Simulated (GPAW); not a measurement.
Entries from a set of simulations; values are calculated unless marked as measured.

## A GW chain in GPAW: KBr (Fm-3m)

It takes space group Fm-3m (No. 225, cubic). Conventional cell: a = 6.600 Å, b = 6.600 Å, c = 6.600 Å, α = 90.00°, β = 90.00°, γ = 90.00°. K has 6 Br at 3.30 Å nearest. Nearest to Br lie 6 K at 3.30 Å. Farther neighbours and most contacts between anions are not listed.

```xyz
2
Lattice="0.0000 3.3000 3.3000 3.3000 0.0000 3.3000 3.3000 3.3000 0.0000" Properties=species:S:1:pos:R:3 pbc="T T T"
K     0.0000    0.0000    0.0000
Br    3.3000    3.3000    3.3000
```

```
method               : DFT, PBE, plane waves, PAW (and 1 further level or step)
program              : GPAW 26.7.0
settings of one run  : cutoff 450 eV, GPAW PAW setups 1.2.1 data release, 4×4×4 k-mesh, nbands 1078
cost                 : 4 runs, 9.2 min in all on 8 MPI ranks of Arm Neoverse V1, shared host (the runs of this entry)
notes                : The cell and positions come from the Crystallography Open Database and are kept as given unless a step says otherwise. Limits: no spin-orbit coupling. Bands and cutoff are finite, so the gap is not at the basis limit. The miss can reach some tenths of an eV and take either sign; the mesh is an error of its own.
PBE gap              : 4.44 eV, direct
G0W0 gap on the mesh : 7.04 eV
GW settings          : 4×4×4 mesh, 496 bands, screening to 210 eV, Godby-Needs plasmon pole
known limits         : not at the basis limit; no spin-orbit coupling
```

G0W0 moves the gap on the mesh from 4.44 eV to 7.04 eV (+2.60 eV), with Z of 0.82 and 0.87 at the edges. Only 1 of the mesh's irreducible points was corrected, so a valley elsewhere could overtake.

[Paths, hosts, dates, memory and timing lines, banners, echoed tables and standing remarks are left out of the program output.]

[Logs are printed without paths, hosts, clocks, repeated set-up lines and the standing remarks that a program may print on its own settings, such as how far it seeks lower states.]

[Runs of the session that timed out or met a known fault of the program may be left out.]

[Hosts, paths, dates, database ids (printed as entryN), source tags and the programs' standing remarks are cut or masked in the printed files.]
